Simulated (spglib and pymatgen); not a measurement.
An unreduced description of a crystal follows.

```xyz
36
Lattice="-6.8651 11.8907 0.0000 20.5953 -11.8907 0.0000 6.8651 -11.8907 -3.8498" Properties=species:S:1:pos:R:3 pbc="T T T"
F     12.2856   -11.1634    -2.3195
F      7.1099    -1.2775    -2.3195
F     18.3128   -10.7804    -0.3946
F     13.1372    -0.8945    -0.3946
F      7.1604     1.1978    -0.3946
F     18.7754    -9.0384    -2.3195
F     14.9171    -8.2274    -0.3946
F     18.2624   -13.2557    -2.3195
F     16.1944    -9.4990    -2.3195
F     10.5057    -3.8305    -2.3195
F      9.2284    -2.5589    -0.3946
F      6.6474    -3.0195    -0.3946
O     -1.4184     4.8178    -0.3946
O     12.0070    -5.1609    -0.3946
O      1.3098    -0.2596    -2.3195
O      6.2458    -4.9850    -2.3195
O      3.5176     0.0924    -0.3946
O     13.4157    -6.8970    -2.3195
Se     0.8235     2.3588    -0.3946
Se     1.8914     6.0178    -0.3946
Se     4.0039    -2.5259    -2.3195
Se    20.8965   -15.3213    -2.3195
Se     4.5262     3.2634    -0.3946
Se    23.5314   -18.0757    -2.3195
Sm     6.7649    -7.2541    -2.3195
Sm    17.3767    -8.5444    -0.3946
Sm     5.6921    -0.7309    -0.3946
Sm     3.0154     1.3245    -2.3195
Sm    19.7307   -11.3270    -2.3195
Sm     1.8120    -1.4917    -0.3946
Sm     8.0461    -3.5135    -2.3195
Sm    -1.9375     7.0869    -0.3946
Sm    11.1911    -6.2120    -2.3195
Sm    13.7900    -9.1918    -2.3195
Sm    14.2317    -5.8460    -0.3946
Sm    11.6328    -2.8661    -0.3946
```

Problem. Determine the space group and list the independent atoms.

Solution. Hexagonal, point group 6/m, Pearson symbol hP36; the primitive cell holds 36 atoms. Sites, in one of the equivalent choices of origin:

Space group P6₃/m (No. 176); a = 13.7302 Å, b = 13.7302 Å, c = 3.8498 Å, α = 90.00°, β = 90.00°, γ = 120.00°

```csv
atom,site,symmetry,x,y,z
Sm,6h,m..,0.6030,0.1184,0.2500
Sm,6h,m..,0.2884,0.0544,0.2500
Se,6h,m..,0.2815,0.4869,0.2500
O,6h,m..,0.0148,0.4270,0.2500
F,6h,m..,0.1078,0.2082,0.2500
F,6h,m..,0.3151,0.2469,0.2500
```

Structure: Materials Project mp-1194932, relaxed with DFT. By spglib and pymatgen, symprec 0.01 Å.
